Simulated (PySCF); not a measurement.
Gas-phase reaction: SiHCl + SiO₂ + 2 HCl → SiCl₃OH + H₂SiO

Computed with PySCF and rigid-rotor harmonic-oscillator thermochemistry at 1 bar. † marks an energy on the PBE0/def2-TZVP geometry and frequencies. MP2 freezes the core. All species are closed-shell singlets. SiHCl, SiCl₃OH, H₂SiO: computed as isolated molecules; such fragments, hydroxides, amides, oligomers or adducts are transient or little studied in the gas. MP2 isn't extrapolated to the basis-set limit; its ΔH°(298 K) is -517.4 kJ in def2-SVP and -534.7 kJ in def2-TZVPP. The harmonic model lacks anharmonicity and excited electronic states, which grow with temperature; levels with a mode under 35 cm⁻¹ are left out. Internal rotation in SiCl₃OH is treated as a harmonic vibration of one conformer, which makes the entropy rough.

ΔH° and ΔS° at 298 K: HF/def2-TZVP† -548 kJ, -269 J/K; M06-2X/def2-TZVP† -545 kJ, -269 J/K; MP2/def2-SVP† -517 kJ, -269 J/K; PBE0/def2-QZVP† -534 kJ, -269 J/K; LDA/def2-TZVP† -565 kJ, -269 J/K.

Question: With the heat capacities included, give log10 K (1 bar) at 500, 800, 1200, 1400, 2500 K from HF/def2-TZVP†, M06-2X/def2-TZVP†, MP2/def2-SVP†, PBE0/def2-QZVP†, LDA/def2-TZVP†.

Answer: 
| T (K) | HF/def2-TZVP† | M06-2X/def2-TZVP† | MP2/def2-SVP† | PBE0/def2-QZVP† | LDA/def2-TZVP† |
|---|---|---|---|---|---|
| 500 | 43.2 | 42.9 | 40.0 | 41.7 | 45.0 |
| 800 | 21.8 | 21.6 | 19.8 | 20.9 | 22.9 |
| 1200 | 10.1 | 9.9 | 8.7 | 9.4 | 10.8 |
| 1400 | 6.7 | 6.6 | 5.6 | 6.2 | 7.4 |
| 2500 | -1.9 | -1.9 | -2.5 | -2.2 | -1.5 |
